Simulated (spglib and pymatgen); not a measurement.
Space group I4/m (No. 87); a = b = 6.671 Å, c = 4.169 Å, α = β = γ = 90.00°

```tsv
atom	site	symmetry	x	y	z
Lu	2a	4/m..	0.0000	0.0000	0.0000
Ag	8h	m..	0.1972	0.4018	0.0000
```

Question: List all atoms of the conventional cell.

Answer: 10 atoms, in fractional coordinates:

| atom | x | y | z |
|---|---|---|---|
| Lu | 0.0000 | 0.0000 | 0.0000 |
| Lu | 0.5000 | 0.5000 | 0.5000 |
| Ag | 0.0982 | 0.6972 | 0.5000 |
| Ag | 0.1972 | 0.4018 | 0.0000 |
| Ag | 0.3028 | 0.0982 | 0.5000 |
| Ag | 0.4018 | 0.8028 | 0.0000 |
| Ag | 0.5982 | 0.1972 | 0.0000 |
| Ag | 0.6972 | 0.9018 | 0.5000 |
| Ag | 0.8028 | 0.5982 | 0.0000 |
| Ag | 0.9018 | 0.3028 | 0.5000 |

The structure is the DFT-relaxed one (GGA, GGA+U or r2SCAN) of Materials Project entry mp-568953. Worked out with spglib and pymatgen to 0.01 Å.
